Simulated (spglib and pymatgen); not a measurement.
RbEr2Cu3Se5 in Cmcm

Space group Cmcm (No. 63); a = 4.1084 Å, b = 14.5385 Å, c = 17.0505 Å, α = 90.00°, β = 90.00°, γ = 90.00°

```tsv
atom	site	symmetry	x	y	z
Rb	4c	m2m	0.0000	0.4391	0.2500
Er	8f	m..	0.0000	0.6920	0.0922
Cu	8f	m..	0.0000	0.0844	0.5299
Cu	4c	m2m	0.0000	0.1585	0.2500
Se	8f	m..	0.0000	0.0605	0.1162
Se	4c	m2m	0.0000	0.7451	0.2500
Se	8f	m..	0.0000	0.3329	0.0714
```

What layers does a cut along (100) meet, and what is the surface unit cell?

Surface mesh 14.538 Å × 17.050 Å, angle 90.0°, area 247.89 Å². The stacking repeats (up to a lateral shift) every 2.054 Å. Layers (atoms within 0.1 Å grouped), per mesh:

```tsv
layer	height (Å)	atoms	gap to next (Å)
1	0.00	Cu6 Er4 Rb2 Se10	2.05
```

Coordinates from mp-16884 of the Materials Project (computed, not measured). (spglib and pymatgen; tolerance 0.01 Å.)
